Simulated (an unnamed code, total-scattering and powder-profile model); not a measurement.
## What differs between two samples of RbFe?

Space group Pm-3m (no. 221), a = 4.2666 Å.

```csv
site,atom,x,y,z
1a,Rb,0,0,0
1b,Fe,1/2,1/2,1/2
```

The structure is made up (other elements in a known structure type) and was relaxed with DFT (PBE) in that symmetry; it need not be stable.

Simulated profile: kinematic lines, pseudo-Voigt shape with a Gaussian part from the instrument and a Lorentzian part 0.9λ/(D cos θ) + 4ε tan θ from the sample; no absorption or asymmetry.

Set-up: Mo Kα1+Kα2 X-rays, λ = 0.709319 Å (Kα1); 2° to 60° in steps of 0.013°; instrument width H² = U tan²θ + V tan θ + W with U = 0.0123, V = -0.00101, W = 0.0109 deg²; strongest peak 10000 counts, Poisson noise, background 5 % of it at low angle.

Reference scan (large, strain-free, randomly oriented crystallites), peaks as picked:

```csv
2θ (°),height,FWHM (°)
9.563,4.4,0.132
13.514,100.0,0.146
16.561,1.4,0.189
19.137,16.8,0.177
21.432,1.8,0.132
23.495,35.8,0.113
23.642,17.5,0.053
27.202,10.9,0.114
27.355,5.6,0.074
28.878,1.1,0.120
30.482,14.2,0.110
30.667,7.1,0.086
31.993,0.6,0.115
33.471,3.6,0.110
33.661,1.8,0.092
34.867,0.6,0.139
36.241,15.7,0.109
36.474,7.7,0.102
38.831,1.5,0.116
39.061,0.7,0.116
40.090,0.8,0.104
41.301,6.5,0.116
41.572,3.2,0.108
43.632,3.4,0.116
```

Second sample, same set-up:

```tsv
2θ (°)	height	FWHM (°)
9.552	4.9	0.127
13.513	100.0	0.160
16.551	1.4	0.199
19.150	15.9	0.199
21.431	1.8	0.142
23.500	31.2	0.225
27.204	8.5	0.262
28.884	1.0	0.150
30.491	11.0	0.180
32.014	0.5	0.182
33.458	2.6	0.155
36.240	11.2	0.166
36.468	6.2	0.075
38.862	1.0	0.159
41.292	4.4	0.185
41.571	2.4	0.082
43.678	2.4	0.171
43.900	1.4	0.080
45.902	1.8	0.173
48.062	1.5	0.161
50.152	3.5	0.179
50.503	1.8	0.146
54.171	1.8	0.193
57.958	1.1	0.204
```

Picked widths are read at half the prominence, so those of peaks with close neighbours or at the end of the range are artefacts.

With this source every line has a Kα2 partner of half the height 0.693° tan θ higher; where the pair is resolved both are picked and the widths read narrow. Widths of the Kα1 components of isolated lines, as a doublet fit would give them without noise (reference, second sample): 100 0.104° and 0.115°, 110 0.105° and 0.119°, 200 0.105° and 0.127°, 210 0.106° and 0.130°, 211 0.106° and 0.133°, 220 0.107° and 0.139°, 310 0.107° and 0.144°, 222 0.108° and 0.149°, 321 0.109° and 0.154°, 411+330 0.111° and 0.164°, 420 0.112° and 0.168°, 332 0.113° and 0.173°.

Q: Name the cause of the difference and estimate its size.

The peaks are wider. Take the Kα1 widths H, against H₀ of the reference:

| hkl | 2θ (°) | H (°) | H₀ (°) | β cos θ (10⁻³) | 4 sin θ |
| --- | --- | --- | --- | --- | --- |
| 100 | 9.54 | 0.115 | 0.104 | 0.342 | 0.332 |
| 110 | 13.50 | 0.119 | 0.105 | 0.481 | 0.470 |
| 200 | 19.14 | 0.127 | 0.105 | 0.680 | 0.665 |
| 210 | 21.42 | 0.130 | 0.106 | 0.761 | 0.743 |
| 211 | 23.50 | 0.133 | 0.106 | 0.835 | 0.814 |
| 220 | 27.20 | 0.139 | 0.107 | 0.963 | 0.940 |
| 310 | 30.48 | 0.144 | 0.107 | 1.079 | 1.051 |
| 222 | 33.47 | 0.149 | 0.108 | 1.180 | 1.152 |
| 321 | 36.24 | 0.154 | 0.109 | 1.275 | 1.244 |
| 411+330 | 41.30 | 0.164 | 0.111 | 1.444 | 1.411 |
| 420 | 43.65 | 0.168 | 0.112 | 1.523 | 1.487 |
| 332 | 45.90 | 0.173 | 0.113 | 1.598 | 1.560 |

With β = H − H₀²/H in radians, a Williamson–Hall line β cos θ = 0.9λ/D + 4ε sin θ has intercept 0.001×10⁻³ and slope 1.023×10⁻³, so no size broadening shows and ε ≈ 0.0010.

The simulation used microstrain 0.001.

Run time: 4.3 s on 4 threads of Arm Neoverse V2, shared host (unnamed code, cell relaxation, PBE, spin-polarised, RbFe, 2 atoms, k-mesh 6×6×6, cutoff 420 eV).

[Logs are printed without paths, hosts, clocks, repeated set-up lines and the standing remarks that a program may print on its own settings, such as how far it seeks lower states.]

[A formula made up here can match a known compound.]
